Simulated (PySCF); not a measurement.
FH₂SbTe₂, SMILES [F][Sb]([TeH])[TeH].

Geometry: B3LYP-D3(BJ)/def2-SVP. The def2 effective core potentials stand for the cores of Sb, Te; spin–orbit coupling is left out.

All values below come from TDDFT-PBE/def2-SVPD (PySCF 2.14.0).

Vertical excitations. Gas-phase values at a fixed geometry.

```json
[
 {"state": "S1", "energy (eV)": "3.00", "λ (nm)": "413", "f": "0.004", "main pairs": "HOMO→LUMO 92 %"},
 {"state": "S2", "energy (eV)": "3.10", "λ (nm)": "400", "f": "0.001", "main pairs": "HOMO→LUMO+1 87 %"},
 {"state": "S3", "energy (eV)": "3.39", "λ (nm)": "366", "f": "0.002", "main pairs": "HOMO−1→LUMO 85 %"},
 {"state": "S4", "energy (eV)": "3.46", "λ (nm)": "359", "f": "0.002", "main pairs": "HOMO−1→LUMO+1 86 %"},
 {"state": "S5", "energy (eV)": "3.54", "λ (nm)": "350", "f": "0.025", "main pairs": "HOMO→LUMO+2 90 %"},
 {"state": "S6", "energy (eV)": "3.88", "λ (nm)": "320", "f": "0.004", "main pairs": "HOMO−1→LUMO+2 87 %"},
 {"state": "S7", "energy (eV)": "3.99", "λ (nm)": "311", "f": "0.002", "main pairs": "HOMO→LUMO+3 98 %"},
 {"state": "S8", "energy (eV)": "4.29", "λ (nm)": "289", "f": "0.006", "main pairs": "HOMO−1→LUMO+3 67 %, HOMO−2→LUMO 26 %"},
 {"state": "S9", "energy (eV)": "4.44", "λ (nm)": "279", "f": "0.054", "main pairs": "HOMO−2→LUMO+1 35 %, HOMO−2→LUMO 24 %, HOMO−3→LUMO 20 %, HOMO−1→LUMO+3 11 %"},
 {"state": "S10", "energy (eV)": "4.50", "λ (nm)": "275", "f": "0.074", "main pairs": "HOMO−2→LUMO+1 33 %, HOMO−3→LUMO+1 23 %, HOMO−2→LUMO 21 %, HOMO−1→LUMO+3 15 %"},
 {"state": "T1", "energy (eV)": "2.80", "λ (nm)": "443", "f": "0", "main pairs": "HOMO→LUMO 78 %, HOMO→LUMO+1 18 %"},
 {"state": "T2", "energy (eV)": "2.86", "λ (nm)": "434", "f": "0", "main pairs": "HOMO→LUMO+1 76 %, HOMO→LUMO 17 %"},
 {"state": "T3", "energy (eV)": "3.13", "λ (nm)": "396", "f": "0", "main pairs": "HOMO−1→LUMO 76 %, HOMO−1→LUMO+1 12 %"},
 {"state": "T4", "energy (eV)": "3.18", "λ (nm)": "390", "f": "0", "main pairs": "HOMO→LUMO+2 95 %"}
]
```
Triplets are in the Tamm–Dancoff approximation, which puts them higher than full response would, so one can lie above its singlet here.
